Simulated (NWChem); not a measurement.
System meant: C$_{2}$H$_{3}$BF$_{2}$O; SMILES CC(=O)B(F)F

The following NWChem deck was run.

```
start job
memory heap 200 mb stack 900 mb global 1100 mb
geometry units angstroms noautoz
  C     -0.875127    -1.549317    -0.840851
  C      0.058629    -0.775763     0.043741
  O      0.849341    -1.311380     0.795573
  B      0.076944     0.823764     0.075590
  F      0.965219     1.505078    -0.614020
  F     -0.752121     1.494983     0.846271
  H     -0.709547    -1.275226    -1.896266
  H     -1.920151    -1.286922    -0.605440
  H     -0.717466    -2.627915    -0.702809
end
basis spherical
  C library def2-svp
  O library def2-svp
  B library def2-svp
  F library def2-svp
  H library def2-svp
end
dft
  xc pbe0
  iterations 4
  mulliken
end
task dft energy
```

End of the output:

```
    Atom       Charge   Shell Charges
 -----------   ------   -------------------------------------------------------
    1 C    6     6.10   1.96  0.59  0.31  1.91  1.26  0.07
    2 C    6     5.95   1.97  0.63  0.32  1.81  1.03  0.20
    3 O    8     8.12   1.97  0.93  0.64  2.67  1.87  0.03
    4 B    5     5.13   1.96  0.51  0.21  1.35  0.56  0.53
    5 F    9     8.93   1.98  0.98  0.70  3.20  2.06  0.01
    6 F    9     8.93   1.98  0.98  0.70  3.20  2.06  0.01
    7 H    1     0.95   0.62  0.26  0.07
    8 H    1     0.94   0.62  0.25  0.07
    9 H    1     0.95   0.63  0.26  0.07

 center of mass
 --------------
 x =   0.04860033 y =   0.19510712 z =   0.06475140

 moments of inertia (a.u.)
 ------------------
         747.740254643866          -0.000000000000          -0.000000000000
          -0.000000000000         342.006350378588           0.000000000000
          -0.000000000000           0.000000000000         785.746996581316

     Multipole analysis of the density
     ---------------------------------

     L   x y z        total         alpha         beta         nuclear
     -   - - -        -----         -----         ----         -------
     0   0 0 0     -0.000000    -23.000000    -23.000000     46.000000

     1   1 0 0     -0.597610     -0.298805     -0.298805     -0.000000
     1   0 1 0     -0.225319     -0.112659     -0.112659     -0.000000
     1   0 0 1     -0.791837     -0.395919     -0.395919     -0.000000

     2   2 0 0    -25.177686    -61.344708    -61.344708     97.511731
     2   1 1 0      1.646900     -3.215692     -3.215692      8.078283
     2   1 0 1     -0.048600     -3.048488     -3.048488      6.048377
     2   0 2 0    -25.703762   -169.063799   -169.063799    312.423836
     2   0 1 1      2.176053     -4.285302     -4.285302     10.746657
     2   0 0 2    -24.639210    -53.778778    -53.778778     82.918345

 ------------------------------------------------------------------------
 dft energy failed                                                                                  0
 ------------------------------------------------------------------------
 ------------------------------------------------------------------------
  current input line :
    26: task dft energy
 ------------------------------------------------------------------------
 ------------------------------------------------------------------------
 This type of error is most commonly associated with calculations not reaching convergence criteria
 ------------------------------------------------------------------------
 For more information see the NWChem manual at https://nwchemgit.github.io

0:dft energy failed:Received an Error in Communication
```

**Question.** What is wrong, and how is it mended?

**Answer.** The run did not converge; its last values are not results. Cause: the SCF was allowed too few iterations. This input runs:
```
start job
memory heap 200 mb stack 900 mb global 1100 mb
geometry units angstroms noautoz
  C     -0.875127    -1.549317    -0.840851
  C      0.058629    -0.775763     0.043741
  O      0.849341    -1.311380     0.795573
  B      0.076944     0.823764     0.075590
  F      0.965219     1.505078    -0.614020
  F     -0.752121     1.494983     0.846271
  H     -0.709547    -1.275226    -1.896266
  H     -1.920151    -1.286922    -0.605440
  H     -0.717466    -2.627915    -0.702809
end
basis spherical
  * library def2-svp
end
dft
  xc pbe0
  iterations 150
  mulliken
end
task dft energy
```
It converges to -377.20404 Ha (PBE0/def2-SVP).
